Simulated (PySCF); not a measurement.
Gas-phase reaction: InF3 + 6 Cl = InCl3 + 3 ClF

Method: PySCF energies (xtb for GFN2) plus ideal-gas RRHO corrections (1 bar). † marks an energy on the PBE0/def2-TZVP geometry and frequencies; other levels use their own. MP2 freezes the core. Open shells (unrestricted): Cl (multiplicity 2); the rest are closed-shell singlets. GFN2 has no spin-polarisation term. Spin-orbit splitting is ignored; it lowers the true energy and changes the entropy of Cl. In: scalar-relativistic def2 core potential, no spin-orbit coupling. MP2 isn't extrapolated to the basis-set limit.

```
level            ΔH°(298 K), kJ
---------------  --------------
GFN2-xTB                   -758
HF/def2-TZVP†               -56
MP2/def2-SVP†              -366
MP2/def2-TZVPP†             [?]
PBE0/def2-QZVP†             [?]
PBE0/def2-TZVP             -562
LDA/def2-TZVP†              [?]
```

Task: Some entries are withheld; supply them.

Result: 
- MP2/def2-TZVPP†, ΔH°(298 K), kJ: -528
- PBE0/def2-QZVP†, ΔH°(298 K), kJ: -561
- LDA/def2-TZVP†, ΔH°(298 K), kJ: -860
